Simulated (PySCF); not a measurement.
Method: PySCF 2.14.0 with TPSSh-D3(BJ)/def2-TZVP // CAM-B3LYP-D3(BJ)/def2-TZVP. All species are isolated molecules in the gas phase. One relaxed conformer stands for a flexible species; it need not be the lowest. Delta-SCF ions had no search for a lower state. Excitations are Tamm–Dancoff values on a coarser integration grid. The basis has no diffuse functions, so Rydberg states are missing or too high.

Reference species (SMILES): `CC(=O)CC#N` (neutral, multiplicity 1).

```json
{
  "HOMO–LUMO gap": "5.45 eV",
  "T1 excitation (TDA)": "3.95 eV",
  "LUMO": "-1.67 eV",
  "vertical ionisation energy (Delta-SCF)": "9.97 eV"
}
```

Changed species: `C=C(O)CC#N`.

Q: Give the shifts of the HOMO–LUMO gap, T1 excitation (TDA), LUMO and vertical ionisation energy (Delta-SCF).

A: the HOMO–LUMO gap increases by 0.81 eV, to 6.26 eV; the T1 excitation (TDA) rises by 0.44 eV, to 4.39 eV; the LUMO rises by 1.28 eV, to -0.39 eV; the vertical ionisation energy (Delta-SCF) falls by 0.51 eV, to 9.46 eV.
